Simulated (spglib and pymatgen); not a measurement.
This cell was written in a non-standard basis with a shifted origin.

```
CdI2
1.0
   -7.09934   -14.99014   -14.71110
   11.16758    13.60826    14.15593
    1.43255    -3.45301     2.18928
Cd I
3 6
Cartesian
  5.01677  -3.48138   1.00946
 -1.28401  -6.48199  -3.88672
  5.41605   2.51338   5.91692
  7.52451   7.70637   8.44141
  6.72403  -0.13003   5.17820
  1.07506  -7.06211  -2.05889
 -2.99127  -9.83334  -8.05545
  2.65771  -2.90129  -0.81834
  1.87506   0.77338   1.20317
```

Task: What is the symmetry of this crystal? Give space group, standard cell and sites.

Result: Trigonal, point group -3m, Pearson symbol hR9; the primitive cell holds 9 atoms. Sites, in one of the equivalent choices of origin:

Space group R-3m, hexagonal axes (No. 166); a = 4.3323 Å, b = 4.3323 Å, c = 66.0862 Å, α = 90.00°, β = 90.00°, γ = 120.00°

```tsv
atom	site	symmetry	x	y	z
Cd	6c	3m	0.0000	0.0000	0.4444
Cd	3a	-3m	0.0000	0.0000	0.0000
I	6c	3m	0.0000	0.0000	0.3595
I	6c	3m	0.0000	0.0000	0.1373
I	6c	3m	0.0000	0.0000	0.2484
```

Structure: Materials Project mp-568289, relaxed with DFT. Worked out with spglib and pymatgen to 0.01 Å.
